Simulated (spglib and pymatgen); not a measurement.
**ScB4Os3 in Cmcm**

Space group Cmcm (No. 63); a = 2.9601 Å, b = 11.8516 Å, c = 9.8702 Å, α = 90.00°, β = 90.00°, γ = 90.00°

| atom | site | symmetry | x | y | z |
|---|---|---|---|---|---|
| Sc | 4b | 2/m.. | 0.0000 | 0.5000 | 0.0000 |
| B | 4c | m2m | 0.0000 | 0.3709 | 0.2500 |
| B | 4c | m2m | 0.0000 | 0.6495 | 0.2500 |
| B | 8f | m.. | 0.0000 | 0.1563 | 0.1087 |
| Os | 8f | m.. | 0.0000 | 0.2018 | 0.6083 |
| Os | 4c | m2m | 0.0000 | 0.0111 | 0.2500 |

The cell is strained by -3 % along [010]; perpendicular directions and fractional coordinates are kept.

Give the symmetry of the changed crystal and its independent sites.

Orthorhombic, point group mmm (order 8, from 8), Pearson symbol oS32. (No energy is implied.) Sites in one of the equivalent settings:

Space group Cmcm (No. 63); a = 2.9601 Å, b = 11.4960 Å, c = 9.8702 Å, α = β = γ = 90.00°

```csv
atom,site,symmetry,x,y,z
Sc,4b,2/m..,0.0000,0.5000,0.0000
B,4c,m2m,0.0000,0.3709,0.2500
B,4c,m2m,0.0000,0.6495,0.2500
B,8f,m..,0.0000,0.1563,0.1087
Os,8f,m..,0.0000,0.2018,0.6083
Os,4c,m2m,0.0000,0.0111,0.2500
```

Coordinates from mp-10504 of the Materials Project (computed, not measured). By spglib and pymatgen, symprec 0.01 Å.
